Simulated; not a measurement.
Consider the energy change from cell B to cell A (2 H + O taken out, in a slab cell with three atoms a plane). Reaction: cell B → cell A + H2O (gas). The sign is products less reactants.

Cell A: a slab of SnO2 (rutile, P4₂/mnm) cut along (110), 71 atoms, rectangular cell of 9.71 × 6.83 Å (66.3 Å²), symmetry Pmm2 within 0.02 Å, 13.1 Å thick under 16 Å of vacuum, in-plane vectors held at the crystal's; planes from bottom to top: O3 | Sn6O6 | O3 × 2 | Sn6O6 | O3 × 2 | Sn6O6 | O3 × 2 | Sn6O6 | O2, its two faces unlike (dipole correction applied); O missing from the crystal's sites; partly filled levels (a metallic host or states in the gap) with PBE; spin state with PBE: run without spin, k-point mesh 3×3×1.
```yaml
crystal:
  lattice:
    - [9.71481, 0.00000, 0.00000]
    - [0.00000, 6.82659, 0.00000]
    - [0.00000, 0.00000, 28.88902]
  atoms:
    - { symbol: Sn, position: [0.16665, 0.25000, 0.31368] }
    - { symbol: Sn, position: [0.99997, 0.75000, 0.32674] }
    - { symbol: O, position: [0.16667, 0.56444, 0.31705] }
    - { symbol: O, position: [0.16667, 0.93556, 0.31705] }
    - { symbol: O, position: [0.99992, 0.25000, 0.27301] }
    - { symbol: O, position: [0.00008, 0.25000, 0.36525] }
    - { symbol: Sn, position: [0.16693, 0.75000, 0.44345] }
    - { symbol: Sn, position: [0.00003, 0.25000, 0.43599] }
    - { symbol: O, position: [0.16683, 0.05483, 0.44095] }
    - { symbol: O, position: [0.16683, 0.44517, 0.44095] }
    - { symbol: O, position: [0.99998, 0.75000, 0.39712] }
    - { symbol: O, position: [0.00098, 0.75000, 0.48889] }
    - { symbol: Sn, position: [0.16626, 0.25000, 0.55505] }
    - { symbol: Sn, position: [0.99881, 0.75000, 0.56095] }
    - { symbol: O, position: [0.16722, 0.55610, 0.56246] }
    - { symbol: O, position: [0.16722, 0.94390, 0.56246] }
    - { symbol: O, position: [0.00028, 0.25000, 0.51102] }
    - { symbol: O, position: [0.00094, 0.25000, 0.60366] }
    - { symbol: Sn, position: [0.15148, 0.75000, 0.67798] }
    - { symbol: Sn, position: [0.99994, 0.25000, 0.67411] }
    - { symbol: O, position: [0.17149, 0.05915, 0.68599] }
    - { symbol: O, position: [0.17149, 0.44085, 0.68599] }
    - { symbol: O, position: [0.99130, 0.75000, 0.63292] }
    - { symbol: O, position: [0.00574, 0.75000, 0.72681] }
    - { symbol: Sn, position: [0.50002, 0.25000, 0.31368] }
    - { symbol: Sn, position: [0.33333, 0.75000, 0.32660] }
    - { symbol: O, position: [0.50000, 0.56444, 0.31705] }
    - { symbol: O, position: [0.50000, 0.93556, 0.31705] }
    - { symbol: O, position: [0.33333, 0.25000, 0.27295] }
    - { symbol: O, position: [0.33333, 0.25000, 0.36515] }
    - { symbol: Sn, position: [0.49974, 0.75000, 0.44345] }
    - { symbol: Sn, position: [0.33333, 0.25000, 0.43585] }
    - { symbol: O, position: [0.49984, 0.05483, 0.44095] }
    - { symbol: O, position: [0.49984, 0.44517, 0.44095] }
    - { symbol: O, position: [0.33333, 0.75000, 0.39705] }
    - { symbol: O, position: [0.33333, 0.75000, 0.48922] }
    - { symbol: Sn, position: [0.50040, 0.25000, 0.55505] }
    - { symbol: Sn, position: [0.33333, 0.75000, 0.56143] }
    - { symbol: O, position: [0.49945, 0.55610, 0.56246] }
    - { symbol: O, position: [0.49945, 0.94390, 0.56246] }
    - { symbol: O, position: [0.33333, 0.25000, 0.51100] }
    - { symbol: O, position: [0.33333, 0.25000, 0.60263] }
    - { symbol: Sn, position: [0.51519, 0.75000, 0.67798] }
    - { symbol: Sn, position: [0.33333, 0.25000, 0.67204] }
    - { symbol: O, position: [0.49517, 0.05915, 0.68599] }
    - { symbol: O, position: [0.49517, 0.44085, 0.68599] }
    - { symbol: O, position: [0.33333, 0.75000, 0.63838] }
    - { symbol: Sn, position: [0.83333, 0.25000, 0.31378] }
    - { symbol: Sn, position: [0.66670, 0.75000, 0.32674] }
    - { symbol: O, position: [0.83333, 0.56442, 0.31708] }
    - { symbol: O, position: [0.83333, 0.93558, 0.31708] }
    - { symbol: O, position: [0.66674, 0.25000, 0.27301] }
    - { symbol: O, position: [0.66658, 0.25000, 0.36525] }
    - { symbol: Sn, position: [0.83333, 0.75000, 0.44368] }
    - { symbol: Sn, position: [0.66663, 0.25000, 0.43599] }
    - { symbol: O, position: [0.83333, 0.05477, 0.44094] }
    - { symbol: O, position: [0.83333, 0.44523, 0.44094] }
    - { symbol: O, position: [0.66669, 0.75000, 0.39712] }
    - { symbol: O, position: [0.66569, 0.75000, 0.48889] }
    - { symbol: Sn, position: [0.83333, 0.25000, 0.55549] }
    - { symbol: Sn, position: [0.66785, 0.75000, 0.56095] }
    - { symbol: O, position: [0.83333, 0.55457, 0.55936] }
    - { symbol: O, position: [0.83333, 0.94543, 0.55936] }
    - { symbol: O, position: [0.66638, 0.25000, 0.51102] }
    - { symbol: O, position: [0.66572, 0.25000, 0.60366] }
    - { symbol: Sn, position: [0.83333, 0.75000, 0.68781] }
    - { symbol: Sn, position: [0.66672, 0.25000, 0.67411] }
    - { symbol: O, position: [0.83333, 0.06209, 0.68503] }
    - { symbol: O, position: [0.83333, 0.43791, 0.68503] }
    - { symbol: O, position: [0.67537, 0.75000, 0.63292] }
    - { symbol: O, position: [0.66093, 0.75000, 0.72681] }
```

Cell B: a slab of SnO2 (rutile, P4₂/mnm) cut along (110), 74 atoms, rectangular cell of 9.71 × 6.83 Å (66.3 Å²), symmetry Pmm2 within 0.02 Å, 14.2 Å thick under 15 Å of vacuum, in-plane vectors held at the crystal's; planes from bottom to top: O3 | Sn6O6 | O3 × 2 | Sn6O6 | O3 × 2 | Sn6O6 | O3 × 2 | Sn6O6 | O2 | O | H2, its two faces unlike (dipole correction applied); added, foreign or displaced atoms, above the top plane: H2O with no bond to the solid, its nearest contact O···Sn 2.58 Å; partly filled levels (a metallic host or states in the gap) with PBE; spin state with PBE: run without spin, k-point mesh 3×3×1.
```xyz
74
Lattice="9.7148 0.0000 0.0000 0.0000 6.8266 0.0000 0.0000 0.0000 29.4804" Properties=species:S:1:pos:R:3 pbc="T T T"
Sn     1.6195     1.7066     9.0344
Sn    -0.0005     5.1199     9.4167
O      1.6188     3.8532     9.1361
O      1.6188     6.3867     9.1361
O     -0.0002     1.7066     7.8599
O      0.0002     1.7066    10.5240
Sn     1.6222     5.1199    12.7881
Sn     0.0003     1.7066    12.5662
O      1.6203     0.3741    12.7126
O      1.6203     3.0392    12.7126
O     -0.0007     5.1199    11.4500
O      0.0107     5.1199    14.1018
Sn     1.6161     1.7066    16.0053
Sn    -0.0124     5.1199    16.1836
O      1.6252     3.7976    16.2358
O      1.6252     6.4423    16.2358
O      0.0036     1.7066    14.7345
O      0.0060     1.7066    17.4048
Sn     1.4665     5.1199    19.5754
Sn    -0.0049     1.7066    19.4369
O      1.6471     0.4016    19.8021
O      1.6471     3.0117    19.8021
O     -0.0919     5.1199    18.2638
O      0.0431     5.1199    20.9848
Sn     4.8570     1.7066     9.0344
Sn     3.2383     5.1199     9.4118
O      4.8577     3.8532     9.1361
O      4.8577     6.3867     9.1361
O      3.2383     1.7066     7.8578
O      3.2383     1.7066    10.5219
Sn     4.8543     5.1199    12.7881
Sn     3.2383     1.7066    12.5635
O      4.8562     0.3741    12.7126
O      4.8562     3.0392    12.7126
O      3.2383     5.1199    11.4474
O      3.2383     5.1199    14.1143
Sn     4.8604     1.7066    16.0053
Sn     3.2383     5.1199    16.2053
O      4.8514     3.7976    16.2358
O      4.8514     6.4423    16.2358
O      3.2383     1.7066    14.7310
O      3.2383     1.7066    17.3766
Sn     5.0100     5.1199    19.5754
Sn     3.2383     1.7066    19.3838
O      4.8295     0.4016    19.8021
O      4.8295     3.0117    19.8021
O      3.2383     5.1199    18.4570
O      3.2383     5.1199    21.4530
Sn     8.0957     1.7066     9.0360
Sn     6.4771     5.1199     9.4167
O      8.0957     3.8530     9.1360
O      8.0957     6.3869     9.1360
O      6.4767     1.7066     7.8599
O      6.4763     1.7066    10.5240
Sn     8.0957     5.1199    12.7954
Sn     6.4762     1.7066    12.5662
O      8.0957     0.3739    12.7141
O      8.0957     3.0394    12.7141
O      6.4772     5.1199    11.4500
O      6.4658     5.1199    14.1018
Sn     8.0957     1.7066    16.0158
Sn     6.4889     5.1199    16.1836
O      8.0957     3.7860    16.1325
O      8.0957     6.4539    16.1325
O      6.4730     1.7066    14.7345
O      6.4706     1.7066    17.4048
Sn     8.0957     5.1199    19.8369
Sn     6.4814     1.7066    19.4369
O      8.0957     0.4241    19.7609
O      8.0957     2.9892    19.7609
O      6.5685     5.1199    18.2638
O      6.4334     5.1199    20.9848
H      3.2383     5.9052    22.0321
H      3.2383     4.3346    22.0321
```

Reference: an isolated H2O molecule (singlet) in a box of 11 × 13 × 13 Å.

Plane-wave PAW calculations with the program, its default PAW set, cutoff 420 eV, 500 eV for r2SCAN. The structures are at rest with PBE, within the held lattices; other levels are single points on them. Neutral cells; Fermi-Dirac smearing of at most 0.05 eV in the solids, energies taken to zero width. The lattices are those relaxed with PBE, so at other levels the solids can be strained, which adds to the spread. Larger cells are relaxed from a start prepared with the learned potential CHGNet, on a coarser mesh till forces fall under 0.03 eV/Å, which some starts already meet. A dispersion term (D3(BJ), or D4 for r2SCAN) was computed beside these levels and is taken off wherever the name lacks it. The PAW files were made for PBE and serve at the other functionals too. Space groups of crystals are read within 0.01 Å. Nuclei at rest; no vibrational terms. The structures are the rest points that the relaxations reached, not proven lowest. The runs are scalar-relativistic, without spin-orbit coupling. No correction for cell size.

Question: Give the value at the level PBE.

Answer: 0.59 eV, for cell B → cell A + H2O (gas).

Question: How does the value move with the functional?

Answer: 
```
Method  value (eV)  less PBE
------  ----------  --------
r2SCAN        0.83      0.24
```

The levels shown span 0.24 eV, from PBE (0.59) to r2SCAN (0.83).
